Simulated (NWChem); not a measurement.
Molecule: C₂H₅FSi; SMILES C=C([SiH3])F

Results from NWChem. Each level has its own optimisation; frequencies are unscaled.

```json
[
 {"level": "BLYP/def2-SVP", "r C–C (Å)": "1.346", "r C–F (Å)": "1.374", "r C–Si (Å)": "1.902", "r H–Si (Å)": "1.499", "highest harmonic frequency (cm⁻¹)": "3175", "lowest (cm⁻¹)": "137", "zero-point energy (kcal/mol)": "35.9", "dipole (D)": "1.16"},
 {"level": "Hartree-Fock/3-21G", "r C–C (Å)": "___", "r C–F (Å)": "___", "r C–Si (Å)": "1.907", "r H–Si (Å)": "___", "highest harmonic frequency (cm⁻¹)": "___", "lowest (cm⁻¹)": "___", "zero-point energy (kcal/mol)": "___", "dipole (D)": "___"},
 {"level": "PBE-D3(BJ)/def2-SVP", "r C–C (Å)": "1.344", "r C–F (Å)": "1.361", "r C–Si (Å)": "1.895", "r H–Si (Å)": "1.502", "highest harmonic frequency (cm⁻¹)": "3201", "lowest (cm⁻¹)": "134", "zero-point energy (kcal/mol)": "36.0", "dipole (D)": "1.10"}
]
```

Question: What belongs in the gaps?

Answer: 
- Hartree-Fock/3-21G, r C–C (Å): 1.309
- Hartree-Fock/3-21G, r C–F (Å): 1.385
- Hartree-Fock/3-21G, r H–Si (Å): 1.483
- Hartree-Fock/3-21G, highest harmonic frequency (cm⁻¹): 3433
- Hartree-Fock/3-21G, lowest (cm⁻¹): 148
- Hartree-Fock/3-21G, zero-point energy (kcal/mol): 39.8
- Hartree-Fock/3-21G, dipole (D): 1.93
